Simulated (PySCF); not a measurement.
Precursor series Zr OH-H. All species are isolated molecules in the gas phase. One relaxed conformer stands for each flexible species; it need not be the lowest.

The HOMO from two functionals at the same geometries (PBE-D3(BJ)/def2-SVP), both in PySCF: PBE-D3(BJ)/def2-TZVP and B3LYP-D3(BJ)/def2-TZVP. B3LYP has the VWN-RPA correlation part, as in Gaussian. 

```tsv
species	PBE-D3(BJ)/def2-TZVP (eV)	B3LYP-D3(BJ)/def2-TZVP (eV)
0 of 4 OH replaced by H	-6.77	-8.17
1 of 4 OH replaced by H ([Zr(OH)3(H)])	-6.23	-7.39
2 of 4 OH replaced by H	-6.30	-7.47
3 of 4 OH replaced by H	-6.70	-7.85
4 of 4 OH replaced by H ([Zr(H)4])	-7.20	-8.34
```

Over these rows, drawn at random from the members with no instability flagged (it was tested for open shells, ions and some series alone), PBE minus B3LYP-D3(BJ): mean +1.20 eV, from +1.14 eV to +1.40 eV.
